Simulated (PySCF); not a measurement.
Gas-phase reaction: TiCl₄ + H₂ + O = TiCl₄.H₂O

Computed with PySCF (xtb for GFN2) and rigid-rotor harmonic-oscillator thermochemistry at 1 bar. † marks an energy on the PBE0/def2-TZVP geometry and frequencies; other levels use their own. MP2 freezes the core. 6-31G* has spherical d functions here. Open shells (unrestricted): O (multiplicity 3); the rest are closed-shell singlets. GFN2 has no spin-polarisation term. Spin-orbit splitting is ignored; it lowers the true energy and changes the entropy of O. Adducts (TiCl₄.H₂O) have no counterpoise correction, and HF, PBE, BLYP, B3LYP and PBE0 lack dispersion. TiCl₄.H₂O: computed as isolated molecules; such fragments, hydroxides, amides, oligomers or adducts are transient or little studied in the gas. MP2 isn't extrapolated to the basis-set limit.

```csv
level,"ΔH°(298 K), kJ"
GFN2-xTB,-918
HF/6-31G*,[?]
MP2/def2-SVP†,[?]
PBE/def2-SVP,-549
PBE0/def2-TZVP,-502
```

**Question.** Complete the blanks.

**Answer.** 
- HF/6-31G*, ΔH°(298 K), kJ: -280
- MP2/def2-SVP†, ΔH°(298 K), kJ: -512
